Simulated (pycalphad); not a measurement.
Computed with pycalphad from the COST 507 light-alloy database (1999), at 1 atm. No gas phase is included, though pure Zn would boil below 1177 °C. The data set is of 1999 and partly superseded. Diffusion is slow at the low end, where real alloys seldom reach equilibrium.

Molar enthalpy of Zn-0.2Cr (at.%) in equilibrium (SER reference):

```json
[
 {"T (°C)": "1177", "H (kJ/mol)": "41.96", "phases": "liquid"},
 {"T (°C)": "1097", "H (kJ/mol)": "39.44", "phases": "liquid"},
 {"T (°C)": "1017", "H (kJ/mol)": "36.93", "phases": "liquid"},
 {"T (°C)": "937", "H (kJ/mol)": "34.42", "phases": "liquid"},
 {"T (°C)": "857", "H (kJ/mol)": "31.91", "phases": "liquid"},
 {"T (°C)": "777", "H (kJ/mol)": "29.40", "phases": "liquid"},
 {"T (°C)": "697", "H (kJ/mol)": "26.89", "phases": "liquid"},
 {"T (°C)": "617", "H (kJ/mol)": "24.38", "phases": "liquid"},
 {"T (°C)": "537", "H (kJ/mol)": "21.87", "phases": "liquid"},
 {"T (°C)": "497", "H (kJ/mol)": "20.61", "phases": "liquid"},
 {"T (°C)": "457", "H (kJ/mol)": "19.21", "phases": "liquid + CRZN17"},
 {"T (°C)": "417", "H (kJ/mol)": "10.69", "phases": "hcp (Zn) + CRZN17"},
 {"T (°C)": "377", "H (kJ/mol)": "9.51", "phases": "hcp (Zn) + CRZN17"},
 {"T (°C)": "297", "H (kJ/mol)": "7.22", "phases": "hcp (Zn) + CRZN17"},
 {"T (°C)": "217", "H (kJ/mol)": "5.01", "phases": "hcp (Zn) + CRZN17"},
 {"T (°C)": "137", "H (kJ/mol)": "2.87", "phases": "hcp (Zn) + CRZN17"}
]
```

Cooling from 497 °C to 417 °C, across the freezing range, releases 9.9 kJ/mol, or 152 J/g. The slope is 31 J/(mol K) in the liquid and 29 J/(mol K) just below the solidus, where it includes any heat of precipitation. Liquidus 470 °C, solidus 419 °C. Changes were sought between steps of 40 K, so a narrower field can be missed.

Database names, with the compositions (at.%) that they take in these runs: CRZN17: Zn 94 Cr 6.
